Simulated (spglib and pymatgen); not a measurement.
SrMnO₃: hexagonal, a = 5.4214 Å, b = 5.4214 Å, c = 13.3775 Å, α = 90.00°, β = 90.00°, γ = 120.00°.

Problem. Compute d for (-2 1 3) and (-1 -1 2) and their interplanar angle.

Solution. d(-2 1 3) = 2.316 Å, d(-1 -1 2) = 2.512 Å, angle between normals 53.8°; both lie in the zone [513].

Problem. Give the spacings of the planes (111) and (-1 0 3) and the angle between them.

Solution. d(111) = 2.657 Å, d(-1 0 3) = 3.233 Å, angle between normals 116.1°; both lie in the zone [3 -4 1].

Problem. Give the spacings of the planes (1 -1 1) and (212) and the angle between them.

Solution. d(1 -1 1) = 4.430 Å, d(212) = 1.715 Å, angle between normals 75.1°; both lie in the zone [-1 0 1].

Coordinates from mp-1193101 of the Materials Project (computed, not measured). (spglib and pymatgen; tolerance 0.01 Å.)
